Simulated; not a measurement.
A self-consistent single point of a (100) slab of AgCl (cut from a parent of space group no. 225; 8 atoms in the cell) with the unnamed code.

Method: PBE (plane waves, PAW; the unnamed code).

The change in words: vacuum of 7 angstrom (first run: 14 Å). Reference geometry:
```yaml
crystal:
  lattice:
    - [3.90482, 0.00000, 0.00000]
    - [-3.90482, 3.90482, 0.00000]
    - [0.00000, 0.00000, 22.28341]
  atoms:
    - { symbol: Ag, position: [0.00000, 0.00000, 0.43805] }
    - { symbol: Ag, position: [0.00000, 0.50000, 0.31413] }
    - { symbol: Ag, position: [0.00000, 0.00000, 0.68586] }
    - { symbol: Ag, position: [0.00000, 0.50000, 0.56196] }
    - { symbol: Cl, position: [0.00000, 0.00000, 0.31413] }
    - { symbol: Cl, position: [0.00000, 0.50000, 0.43805] }
    - { symbol: Cl, position: [0.00000, 0.00000, 0.56196] }
    - { symbol: Cl, position: [0.00000, 0.50000, 0.68586] }
```

Reference input (self-consistent single point, DFT, PBE, plane waves, default PAW files): basis.ecutwfc = 30.9 Ry; kpoints.mp_grid.grid = 8 8 1; hamiltonian.xc = pbe; hamiltonian.pseudopotentials = {kind: paw} (the program's default PAW files); scf.occupations.method = fermi_dirac; scf.occupations.width = 0.0015 Ry. This run's input differs from it in these lines:

Input for the unnamed code:
```diff
@@ -5,12 +5,12 @@
     - [-3.904820, 3.904820, 0.000000]
-    - [0.000000, 0.000000, 22.283408]
+    - [0.000000, 0.000000, 15.283411]
   atoms:
-    - { symbol: Ag, position: [0.000000, 0.000000, 0.438048] }
-    - { symbol: Ag, position: [1.000000, 0.500000, 0.314135] }
-    - { symbol: Ag, position: [0.000000, 0.000000, 0.685865] }
-    - { symbol: Ag, position: [1.000000, 0.500000, 0.561956] }
-    - { symbol: Cl, position: [0.000000, 0.000000, 0.314135] }
-    - { symbol: Cl, position: [1.000000, 0.500000, 0.438048] }
-    - { symbol: Cl, position: [0.000000, 0.000000, 0.561956] }
-    - { symbol: Cl, position: [1.000000, 0.500000, 0.685865] }
+    - { symbol: Ag, position: [0.000000, 0.000000, 0.409673] }
+    - { symbol: Ag, position: [1.000000, 0.500000, 0.229006] }
+    - { symbol: Ag, position: [0.000000, 0.000000, 0.770994] }
+    - { symbol: Ag, position: [1.000000, 0.500000, 0.590333] }
+    - { symbol: Cl, position: [0.000000, 0.000000, 0.229006] }
+    - { symbol: Cl, position: [1.000000, 0.500000, 0.409673] }
+    - { symbol: Cl, position: [0.000000, 0.000000, 0.590333] }
+    - { symbol: Cl, position: [1.000000, 0.500000, 0.770994] }
 basis:
```

The program printed (abridged):

```
SCF iter   1: F=—  HF=-34683.336159 eV  |F-HF|=—  |Δ(HF+E_count)|=         —  Δρ=8.45e-4  dr2=2.58e-3  ethr=1.77e-3  ⟨swp⟩=6.7  Hψ=3543  notcnv=0  defer=1
all-band conjugate gradients solve this SCF's bands
preconditioner: auto → Resta (q_TF=auto, 2.385 Å⁻¹)
SCF iter   2: F=—  HF=-34683.336173 eV  |F-HF|=—  |Δ(HF+E_count)|=   1.33e-5  Δρ=3.96e-4  dr2=6.95e-4  ethr=2.48e-6  ⟨swp⟩=2.9  Hψ=1972  notcnv=0  defer=87
   [... lines left out ...]
SCF iter   4: F=—  HF=-34683.336469 eV  |F-HF|=—  |Δ(HF+E_count)|=   3.19e-4  Δρ=5.71e-5  dr2=1.23e-5  ethr=7.96e-8  ⟨swp⟩=2.0  Hψ=1321  notcnv=0  defer=87
SCF iter   5: F=—  HF=-34683.336468 eV  |F-HF|=—  |Δ(HF+E_count)|=   8.57e-7  Δρ=2.41e-5  dr2=1.31e-6  ethr=1.18e-8  ⟨swp⟩=2.1  Hψ=1556  notcnv=0  defer=87
SCF iter   6: F=—  HF=-34683.336468 eV  |F-HF|=—  |Δ(HF+E_count)|=   2.08e-7  Δρ=7.24e-6  dr2=1.20e-7  ethr=1.26e-9  ⟨swp⟩=2.0  Hψ=1552  notcnv=0  defer=87
SCF iter   7: F=-34683.336468 eV  HF=-34683.336468 eV  |F-HF|=1.46e-10  |Δ(HF+E_count)|=   1.10e-7  Δρ=2.29e-6  dr2=1.07e-8  ethr=9.62e-11  ⟨swp⟩=10.3  Hψ=4146  notcnv=0
SCF 1 converged in 7 iterations: F = -34683.336468 eV  dr2 = 1.07e-8
Free energy (F): -34683.336468 eV
Internal energy: -34683.336468 eV  (E = F + TS)
E sigma→0 (E₀):  -34683.336468 eV
Fermi energy:    5.109577 eV
--- Forces (eV/Å), atoms counted from 1 ---
  atom   1  Ag    -0.00000000     0.00000000    -0.01893079
  atom   2  Ag    -0.00000000     0.00000000     0.05357266
  atom   3  Ag     0.00000000     0.00000000    -0.05357266
  atom   4  Ag     0.00000000     0.00000000     0.01893079
  atom   5  Cl     0.00000000     0.00000000    -0.27242746
  atom   6  Cl     0.00000000     0.00000000     0.02079977
  atom   7  Cl    -0.00000000     0.00000000    -0.02079977
  atom   8  Cl     0.00000000     0.00000000     0.27242746
--- Stress (GPa, compression-positive) ---
        0.241335       0.000000       0.000000
        0.000000       0.241335       0.000000
        0.000000       0.000000       1.236970
  P = ⅓ Tr σ = 0.5732 GPa (5.732 kbar)
  The stress holds the Pulay correction. Without it, at fixed plane waves, as pw.x and ABINIT print it: P = 0.5455 GPa
```

The run converged in 7 iterations. Against the reference run the free energy is nearly the same (within 1 meV/atom), the largest force stays at 0.272 eV/Å and the gap on the mesh goes from 0.990 to 0.957 eV.

The starting cell has typed, rounded lattice constants, without a prior relaxation at this level. The slab is cut from that crystal, and its faces are unrelaxed. Its lattice was rescaled by up to half a per cent. Spin polarisation is off, though cut faces can carry moments; a gap of a slab can lie between surface states.
